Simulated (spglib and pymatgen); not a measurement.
# Al$_{2}$CoO$_{4}$ structure problem

```cif
data_Al16Co8O32
_chemical_formula_sum 'Al16 Co8 O32'
_space_group_name_H-M_alt 'Fd-3m :1'
_space_group_IT_number 227
_space_group_name_Hall 'F 4d 2 3 -1d'
_cell_length_a 8.08041
_cell_length_b 8.08041
_cell_length_c 8.08041
_cell_angle_alpha 90.000
_cell_angle_beta 90.000
_cell_angle_gamma 90.000
loop_
_atom_site_label
_atom_site_type_symbol
_atom_site_symmetry_multiplicity
_atom_site_Wyckoff_symbol
_atom_site_fract_x
_atom_site_fract_y
_atom_site_fract_z
_atom_site_occupancy
Al1 Al 16 d 0.62500 0.62500 0.62500 1
Co1 Co 8 a 0.00000 0.00000 0.00000 1
O1 O 32 e 0.38947 0.38947 0.38947 1
```

Compute the powder pattern for Cu Kα radiation (λ = 1.54184 Å).

Simulated powder pattern, Cu Kα, λ = 1.54184 Å (kinematic, ideal powder, no thermal factors, no anomalous dispersion; the 30 strongest lines at most, above 1 %, up to 2θ = 90°):

```json
[
 {"2θ (°)": "19.02", "I/Imax (%)": "1.5", "hkl": "(111)"},
 {"2θ (°)": "31.31", "I/Imax (%)": "71", "hkl": "(220)"},
 {"2θ (°)": "36.89", "I/Imax (%)": "100", "hkl": "(311)"},
 {"2θ (°)": "44.87", "I/Imax (%)": "7.6", "hkl": "(400)"},
 {"2θ (°)": "49.15", "I/Imax (%)": "7.9", "hkl": "(331)"},
 {"2θ (°)": "55.73", "I/Imax (%)": "22", "hkl": "(422)"},
 {"2θ (°)": "59.44", "I/Imax (%)": "43", "hkl": "(511)+(333)"},
 {"2θ (°)": "65.33", "I/Imax (%)": "49", "hkl": "(440)"},
 {"2θ (°)": "74.23", "I/Imax (%)": "7.8", "hkl": "(620)"},
 {"2θ (°)": "77.46", "I/Imax (%)": "11", "hkl": "(533)"},
 {"2θ (°)": "85.90", "I/Imax (%)": "1.1", "hkl": "(711)+(551)"}
]
```

Coordinates from mp-36447 of the Materials Project (computed, not measured). Analysis: spglib and pymatgen, 0.01 Å.
